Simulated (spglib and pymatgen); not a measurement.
# Sr₇Ag₃: a form to analyse

Sr$_{7}$Ag$_{3}$: hexagonal, a = 11.3644 Å, b = 11.3644 Å, c = 7.2884 Å, α = 90.00°, β = 90.00°, γ = 120.00°.

**Question.** Give the spacings of the planes (3 -2 1) and (-1 -2 3) and the angle between them.

**Answer.** d(3 -2 1) = 3.313 Å, d(-1 -2 3) = 2.034 Å, angle between normals 71.9°; both lie in the zone [-2 -5 -4].

**Question.** Compute d for (031) and (323) and their interplanar angle.

**Answer.** d(031) = 2.992 Å, d(323) = 1.654 Å, angle between normals 35.3°; both lie in the zone [7 3 -9].

**Question.** Compute d for (2 -1 2) and (2 1 -2) and their interplanar angle.

**Answer.** d(2 -1 2) = 3.068 Å, d(2 1 -2) = 2.603 Å, angle between normals 110.7°; both lie in the zone [021].

The structure is the DFT-relaxed one (GGA, GGA+U or r2SCAN) of Materials Project entry mp-1106092. Analysis: spglib and pymatgen, 0.01 Å.
